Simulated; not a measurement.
A geometry optimisation was started from the structure below. [C2H6ClGe]+ (intended: bonds 1 Cl–Ge, 2 C–Ge, 6 C–H), torsions set: C1-Ge2-C3-H8 = 180 deg, H5-C1-Ge2-C3 = 90 deg.

```xyz
10

C     -1.7431    -0.5370    -0.0509
Ge    -0.0686     0.5449    -0.1504
C      1.8183    -0.0244     0.1672
Cl    -0.3256     2.5345    -0.6139
H     -2.1254    -0.4804     0.9709
H     -1.5458    -1.5759    -0.3118
H     -2.4798    -0.1041    -0.7309
H      2.4711     0.8386     0.0224
H      1.8992    -0.3623     1.2025
H      2.0996    -0.8341    -0.5053
```
Charge +1, spin multiplicity 1.

The numbers are results of PBE0/def2-TZVP, restricted, not measurements.

After 30 energy evaluations the energy has fallen by 3.02 kcal/mol and the intended bonds are there. The end point (Cs): probably a shallow saddle point (29i cm⁻¹; another run reaches a lower structure with the same bonds). The set torsions now read 180, 122°.

Final geometry:
```xyz
10

C     -1.6589    -0.5205    -0.0312
Ge    -0.0660     0.5303    -0.0739
C      1.7505    -0.0269     0.1083
Cl    -0.3713     2.5628    -0.3589
H     -2.2947    -0.1464     0.7762
H     -1.4186    -1.5722     0.1221
H     -2.1890    -0.3778    -0.9771
H      2.4173     0.8301     0.0301
H      1.8639    -0.5195     1.0789
H      1.9666    -0.7602    -0.6747
```

Bonds are judged by distance (1.2 times the sum of covalent radii, 1.32 for bridging hydrogen, 1.5 where pieces are held stiffly; atoms across a flat four-ring of two O, N, S or halogen bridges, and doubly bridged s-block atoms, are not joined).
